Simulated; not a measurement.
Isomers of C3H8O, B3LYP-D3(BJ)/def2-TZVP minima from an xTB search, which can miss the lowest.
Isomer 1, SMILES CC(C)O (charge 0, multiplicity 1):
```xyz
12

C      1.23336    -0.42653    -0.21718
C     -0.13001     0.19829    -0.48229
C     -1.19306    -0.28765     0.49404
O     -0.04921     1.62677    -0.48554
H      1.19152    -1.51419    -0.30605
H      1.57461    -0.18770     0.79489
H      1.97015    -0.04780    -0.92591
H     -0.44245    -0.04850    -1.50003
H     -1.32027    -1.37042     0.43014
H     -0.90859    -0.04563     1.52276
H     -2.15083     0.18811     0.28204
H      0.22477     1.91526     0.39313
```
Isomer 2, SMILES CCCO (charge 0, multiplicity 1):
```xyz
12

C     -1.520    -0.191    -0.114
C     -0.152     0.032    -0.754
C      0.983    -0.064     0.254
O      2.271     0.084    -0.335
H     -1.584    -1.182     0.341
H     -2.320    -0.112    -0.851
H     -1.716     0.546     0.669
H     -0.124     1.020    -1.229
H      0.022    -0.701    -1.546
H      0.836     0.672     1.055
H      0.989    -1.052     0.719
H      2.315     0.949    -0.757
```

Cores are frozen in the correlated methods. MP2 and its Hartree–Fock in cc-pVQZ are density fitted.

Codes used: unnamed code (Gaussian basis) for Hartree–Fock, density functionals and correlated methods. Each number belongs to the level named beside it.

The energy of isomer 2 above isomer 1 is E(isomer 2) − E(isomer 1). Total energies (hartree):

| level | isomer 2 | isomer 1 |
|---|---|---|
| HF/cc-pVTZ | -193.1899202 | -193.1943401 |
| MP2/cc-pVTZ | -193.9659894 | -193.9719817 |
| HF/cc-pVQZ | -193.2039393 | -193.2082463 |
| MP2/cc-pVQZ | -194.0321137 | -194.0380633 |
| CCSD(T)/cc-pVTZ | -194.0349777 | -194.0407301 |

Question: Work out the energy of isomer 2 above isomer 1 at the basis-set limit: extrapolate the MP2 correlation part as X⁻³, take Hartree–Fock from the larger set, and add the CCSD(T) − MP2 difference of cc-pVTZ.

Answer: 
1. Differences (1 hartree = 627.509 kcal/mol): HF/cc-pVTZ 2.774; MP2/cc-pVTZ 3.760; HF/cc-pVQZ 2.703; MP2/cc-pVQZ 3.733; CCSD(T)/cc-pVTZ 3.610.
2. Correlation parts, MP2 less HF: 0.987 in cc-pVTZ (X = 3), 1.031 in cc-pVQZ (X = 4).
3. Limit (4³·(1.031) − 3³·(0.987))/(4³ − 3³) = 1.063; with HF/cc-pVQZ it gives 3.765.
4. CCSD(T) less MP2 in cc-pVTZ: -0.151.
Result: 3.61 kcal/mol, against 3.76 at MP2/cc-pVTZ. It is an estimate of this method's limit, not of the exact value.

The program is an electronic-structure code.
